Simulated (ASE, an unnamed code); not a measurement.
# Forces and charges in random rock-salt alloy of NbC and TiC (64 atoms), part 2 of 2

What does DFT give for random rock-salt alloy of NbC and TiC (64 atoms) as built?

unnamed code; Kohn-Sham DFT, r2SCAN, PAW (set soft_2), plane waves.

The cell: 24 Nb, 32 C and 8 Ti. The host structure and its lattice constant were typed by rule, without a check against the phase diagram.

So far: Starting point; Plane-wave single point.

## (2) Plane-wave single point (continued)

Valence density in the ac plane at fractional y = 0.001, with atoms of Nb and C and Ti within 0.2 Å of it. It is the smooth field of the valence electrons, not physical close to the nuclei.

Ten even steps from '_' (0.2 e/Å³) to '@' (9.2 e/Å³), each cell a mean:
```
++==..____......____..--++++--____........____::==
::..__________________..::::..__________________::
__________________________________________________
__________......____________________....__________
..______..--==--..______....______::====::______..
....____..++==++::____........____--++++==..____..
....____..==++==::____......______--++++--..____..
__________..::::__________________..::--..________
__________________________________________________
..______________________________________________..
==--______......______::++==..______....______..==
====..____......____..**@@%%--____........____--++
++==..____......______++%%##::____........____::==
::..________..________..--::____________________::
__________________________________________________
____________..______________________....__________
..______..--==--..______....______::====::______..
....____::++====::____......____..==++++--______..
....____..==++==..____......______--++++--______..
..________::--::__________________..::::..________
__________________________________________________
..______________________....____________________..
==--..____......______::====::______....______..--
====..____......____..==++++--____........____::++
```
Columns run along a (8.9 Å), rows up along c (8.9 Å). Atoms in or near the plane, at fractional coordinates: Nb at (0.00, 0.00), C at (0.25, 0.00), Nb at (0.25, 0.25), C at (0.00, 0.25), Nb at (0.00, 0.50), C at (0.25, 0.50), Nb at (0.25, 0.75), C at (0.00, 0.75), Nb at (0.50, 0.00), C at (0.75, 0.00), Nb at (0.75, 0.25), C at (0.50, 0.25), Ti at (0.50, 0.50), C at (0.75, 0.50) and more.

Mean Löwdin charges: C -0.73, Nb +0.73, Ti +0.93 e. The charge on C changes by +0.032 e for each Nb neighbour that takes the place of another kind, on average. Within 0.4 eV of the Fermi level the largest share is Nb d (50 % of the projected weight).

## (3) Distances and neighbours

These statistics describe the geometry on which the runs were made.

Density 7.13 g/cm³, 10.90 Å³ an atom.

g(r), total and by pair (bins of 0.2 Å):

```
r (Å)  total    C-C  C-Nb  C-Ti  Nb-Nb  Nb-Ti  Ti-Ti
 2.10   1.29   0.00  2.52  2.75   0.00   0.00   0.00
 2.30   4.00   0.00  8.05  7.85   0.00   0.00   0.00
 2.50   0.00   0.00  0.00  0.00   0.00   0.00   0.00
 2.70   0.00   0.00  0.00  0.00   0.00   0.00   0.00
 2.90   0.00   0.00  0.00  0.00   0.00   0.00   0.00
 3.10   5.23  10.47  0.00  0.00  10.42  10.48  10.57
 3.30   0.07   0.10  0.00  0.00   0.19   0.14   0.00
 3.50   0.00   0.00  0.00  0.00   0.00   0.00   0.00
 3.70   0.18   0.00  0.30  0.54   0.00   0.00   0.00
 3.90   2.18   0.00  4.40  4.18   0.00   0.00   0.00
 4.10   0.00   0.00  0.00  0.00   0.00   0.00   0.00
 4.30   0.11   0.31  0.00  0.00   0.10   0.15   0.45
 4.50   1.21   2.33  0.00  0.00   2.55   2.50   2.19
 4.70   0.00   0.00  0.00  0.00   0.00   0.00   0.00
 4.90   3.97   0.00  7.95  7.94   0.00   0.00   0.00
 5.10   0.26   0.00  0.53  0.52   0.00   0.00   0.00
 5.30   0.49   1.18  0.00  0.00   0.80   0.75   0.90
 5.50   3.04   5.87  0.00  0.00   6.05   6.90   4.39
 5.70   0.00   0.00  0.00  0.00   0.00   0.00   0.00
 5.90   0.00   0.00  0.00  0.00   0.00   0.00   0.00
 6.10   0.00   0.00  0.00  0.00   0.00   0.04   0.00
 6.30   1.32   2.65  0.00  0.00   2.65   2.61   2.65
 6.50   0.08   0.00  0.16  0.15   0.00   0.00   0.00
 6.70   2.86   0.00  5.73  5.74   0.00   0.00   0.00
 6.90   0.73   1.57  0.00  0.00   1.41   1.13   1.96
 7.10   1.39   2.66  0.00  0.00   2.83   3.10   2.29
 7.30   1.83   0.00  3.70  3.54   0.00   0.00   0.00
 7.50   0.10   0.00  0.15  0.31   0.00   0.00   0.00
```

Bonds by pair of elements; cutoffs follow the first minimum of g(r), held within bounds set by covalent radii, and pairs that aren't listed don't count as bonded:

```
pair A-B  cutoff (Å)  bonds  mean length (Å)  spread (Å)  shortest (Å)  B about A  A about B
    C-Nb        2.81    144             2.22       0.026          2.14        4.5          6
    C-Ti        2.76     48             2.22       0.025          2.15        1.5          6
```

How many atoms have how many bonded neighbours:

```
element  mean   6
      C     6  32
     Nb     6  24
     Ti     6   8
```

Bond angles (no mean is given where the spread exceeds 20°):

```
  angle  count  mean (°)  spread (°)
 C-Nb-C    360         -           -
Nb-C-Nb    270         -           -
Nb-C-Ti    180         -           -
 C-Ti-C    120         -           -
Ti-C-Ti     30         -           -
```

First main peaks of g(r), for some of the pairs, lie near 3.13 Å (C-C), 2.22 Å (C-Nb), 2.22 Å (C-Ti), 3.14 Å (Nb-Nb), 3.13 Å (Nb-Ti) and 3.14 Å (Ti-Ti). Counting bonds as in the table, all C atoms have 6, all Nb atoms have 6 and all Ti atoms have 6 bonded neighbours.

The surroundings of C30, which bears the longest force, nearest first, numbered as they follow in the input and with coordinates relative to it.

```
atom      x      y      z  distance (Å)  bonds  Löwdin charge (e)     Fx     Fy  Fz (eV/Å)
 C30   0.00   0.00   0.00          0.00      6              -0.73  -1.07   0.45       0.60
Nb29   2.16  -0.01   0.03          2.16      6               0.72   0.25   0.64       0.28
Nb25   0.00  -0.02  -2.17          2.17      6               0.73  -0.86   0.00       0.30
Nb11  -0.05  -2.20   0.06          2.20      6               0.72   0.01  -0.28      -0.04
Ti27  -0.01   2.23   0.03          2.23      6               0.93  -0.64  -0.37       0.24
Nb17  -0.01  -0.01   2.23          2.23      6               0.72  -0.54   0.06       0.10
Ti61  -2.25  -0.02   0.06          2.25      6               0.94   0.03   0.63      -0.29
 C26   2.14  -0.02  -2.18          3.05      6              -0.67   0.76   0.17      -0.12
 C28   2.16   2.21   0.03          3.09      6              -0.73   0.35   0.18       0.14
 C32  -0.07   2.22  -2.16          3.10      6              -0.72   0.32  -0.17       0.35
```

The column of bonds counts only the pairs C-Nb within 2.81 Å, C-Ti within 2.76 Å; other neighbours, such as metal atoms beside each other in a compound, aren't counted, and periodic images can show an atom twice.

## (4) Results

```
free energy per atom       : -2150.9347 eV/atom
density                    : 7.134 g/cm³
pressure                   : 3.765 GPa
r.m.s. force component     : 0.3603 eV/Å
wall time of the 1 DFT run : 81 s
```

**Reading.** 18 levels are partly filled, by over 2 % (on the run's k-points): no clear gap opens at this level. Counting bonds as in the table, all C atoms have 6, all Nb atoms have 6 and all Ti atoms have 6 bonded neighbours.

What to keep in mind: The geometry was built by rule, was displaced at random and isn't relaxed at this level: its force components are 0.36 eV/Å r.m.s. The pressure of 3.8 GPa belongs to a cell and atoms that aren't relaxed at this level.

Measured cost of this study's runs, whether or not they are used above (TiNb3C4, 64 atoms), on shared hosts:

| program | run | level | k-mesh | cutoff | hardware | wall time |
| --- | --- | --- | --- | --- | --- | --- |
| ASE | building the cell | – | – | – | 1 thread of Intel Xeon at 2.80GHz (Skylake/Cascade Lake) | 0.64 s |
| unnamed code | SCF and DOS | r2SCAN | 2×2×2 | 500 eV | 8 threads of Arm Neoverse V2 | 81 s |

[Logs are printed without paths, hosts, clocks, repeated set-up lines and the standing remarks that a program may print on its own settings, such as how far it seeks lower states.]

[Hosts, paths, dates, database ids (printed as entryN), source tags and the programs' standing remarks are cut or masked in the printed files.]
